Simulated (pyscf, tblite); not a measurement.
F–C(F)(Cl)–Cl (SMILES FC(F)(Cl)Cl) + F• (SMILES [F]) → F–C(F)(F)–Cl (SMILES FC(F)(F)Cl) + Cl• (SMILES [Cl]): energy along the mass-weighted descent from the GFN2-xTB with spin polarisation saddle (tblite), relative to the relaxed reactant side, a complex of the molecules.

(s (amu^1/2 bohr), E (kcal/mol)): (-14.2, 0.2); (-12.1, 0.2); (-10.1, 0.3); (-8.04, 0.4); (-6.00, 0.7); (-4.08, 2.7); (-2.04, 9.8); (0.000, 26.2); (2.04, -1.9); (4.08, -18.7); (6.12, -21.8); (8.28, -22.3); (10.3, -22.5); (12.4, -22.6); (14.4, -22.7)

Question: The GFN2-xTB with spin polarisation barrier from the reactant side is 26.2 kcal/mol. What does ωB97X-D3(BJ) (PySCF) give from its own reactant-side minimum, in def2-SVP and in def2-TZVP?

Answer: 48.8 kcal/mol in the double-zeta basis after reoptimising the saddle, and 46.4 kcal/mol in the triple-zeta single point, so the tight-binding barrier lies 20.2 kcal/mol under the latter. The imaginary mode goes from 928i to 1612i cm⁻¹.
